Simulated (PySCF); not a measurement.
Vertical excitations of a molecule C2H4ClFSi2 from TDDFT-PBE/def2-SVPD (PySCF 2.14.0), as energy in eV (oscillator strength): 5.16 (0.001), 5.34 (0.003), 5.38 (0.004), 5.83 (0.007), 5.95 (0.001), 6.19 (0.080), 6.24 (0.024), 6.67 (0.769), 6.81 (0.001), 6.98 (0.020). Lowest triplet (TDA): 4.30 eV. Geometry: PBE-D3(BJ)/def2-SVP. The values are those of a single conformer.

Task: Which structure fits?
A) F[Si@@H](Cl)C#C[SiH3]
B) F[Si@@H]1[SiH2]C=C1Cl
C) F[SiH2]C#C[SiH2]Cl
D) FC1=C[SiH2][Si@H]1Cl

Result: A, F[Si@@H](Cl)C#C[SiH3]
